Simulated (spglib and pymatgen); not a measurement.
Input:

```xyz
9
Lattice="4.0360 0.0000 0.0000 0.0000 4.0360 0.0000 0.0000 0.0000 7.9421" Properties=species:S:1:pos:R:3 pbc="T T T"
Ba     0.0000     0.0000     3.9710
Pr     0.0000     0.0000     0.0000
Mn     2.0180     2.0180     6.0315
Mn     2.0180     2.0180     1.9105
O      2.0180     0.0000     1.5164
O      2.0180     0.0000     6.4257
O      0.0000     2.0180     1.5164
O      0.0000     2.0180     6.4257
O      2.0180     2.0180     3.9710
```

Task: Reduce this cell to its standard setting and name the space group.

Result: Tetragonal, point group 4/mmm, Pearson symbol tP9; the primitive cell holds 9 atoms. Sites, in one of the equivalent choices of origin:

Space group P4/mmm (No. 123); a = b = 4.0360 Å, c = 7.9421 Å, α = β = γ = 90.00°

```json
[
 {"atom": "Ba", "site": "1b", "symmetry": "4/mmm", "x": "0.0000", "y": "0.0000", "z": "0.5000"},
 {"atom": "Pr", "site": "1a", "symmetry": "4/mmm", "x": "0.0000", "y": "0.0000", "z": "0.0000"},
 {"atom": "Mn", "site": "2h", "symmetry": "4mm", "x": "0.5000", "y": "0.5000", "z": "0.2406"},
 {"atom": "O", "site": "4i", "symmetry": "2mm.", "x": "0.0000", "y": "0.5000", "z": "0.1909"},
 {"atom": "O", "site": "1d", "symmetry": "4/mmm", "x": "0.5000", "y": "0.5000", "z": "0.5000"}
]
```

Coordinates from mp-549776 of the Materials Project (computed, not measured). Worked out with spglib and pymatgen to 0.01 Å.
